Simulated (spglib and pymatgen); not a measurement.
The cell below is in an arbitrary setting: basis, origin, orientation and order of atoms are not standard.

```xyz
20
Lattice="5.7163 0.0000 -5.5589 0.0000 -7.9831 5.5589 -5.7163 7.9831 -5.5589" Properties=species:S:1:pos:R:3 pbc="T T T"
Ca     1.4716    -0.8488    -4.8199
Ca    -1.3866    -0.8488    -2.1374
Ca     4.9237    -4.8403    -2.0405
Ca     2.0655    -4.8403     0.6420
Nb    -1.0896    -2.8445     0.6905
Nb    -1.0896     1.1470    -4.8684
Nb    -3.9477     1.1470    -2.0890
Nb     1.7686    -2.8445    -2.0890
O      0.6064     1.5106    -5.9749
O     -2.2517     4.7750    -6.5413
O     -4.1062     3.1428    -2.5759
O      3.4646     1.5106    -6.5413
O      2.9307    -7.1997     1.7970
O     -0.9311    -0.8488     0.2035
O     -1.2480     3.1428    -4.3814
O      1.9270    -0.8488    -1.6020
O      0.0725     5.5021    -8.7543
O      0.0725     0.7835    -3.1955
O      0.6064    -3.2081    -0.4160
O      2.9307    -2.4810    -3.7619
```

Q: What is the symmetry of this crystal? Give space group, standard cell and sites.

A: Orthorhombic, point group mmm, Pearson symbol oP20; the primitive cell holds 20 atoms. Sites, in one of the equivalent choices of origin:

Space group Pnma (No. 62); a = 5.7163 Å, b = 7.9831 Å, c = 5.5589 Å, α = 90.00°, β = 90.00°, γ = 90.00°

| atom | site | symmetry | x | y | z |
|---|---|---|---|---|---|
| Ca | 4c | .m. | 0.0520 | 0.2500 | 0.0087 |
| Nb | 4b | -1 | 0.0000 | 0.0000 | 0.5000 |
| O | 8d | 1 | 0.2967 | 0.0455 | 0.3010 |
| O | 4c | .m. | 0.0277 | 0.7500 | 0.4124 |

Coordinates from mp-4957 of the Materials Project (computed, not measured). (spglib and pymatgen; tolerance 0.01 Å.)
